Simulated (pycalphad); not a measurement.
Computed with pycalphad from the COST 507 light-alloy database (1999), at 1 atm. The data set is of 1999 and partly superseded. Phase fractions are per mole of atoms.

Problem. Give the equilibrium state of Al-5.51Li-7.58Cu (at.%) at 287 °C.

Solution. fcc, fraction 0.732, with 1.1 Li, 0.12 Cu at.%; ALCULI_T1, fraction 0.153, with 25.0 Li, 25.0 Cu at.%; ALCULI_TB, fraction 0.115, with 8.0 Li, 32.0 Cu at.%.

Problem. Give the equilibrium state of Al-5.51Li-7.58Cu (at.%) at 587 °C.

Solution. liquid, fraction 0.705, with 6.3 Li, 10.4 Cu at.%; fcc, fraction 0.295, with 3.7 Li, 0.92 Cu at.%.

Database names, with the compositions (at.%) that they take in these runs: ALCULI_TB: Al 60 Cu 32 Li 8; ALCULI_T1: Al 50 Li 25 Cu 25.
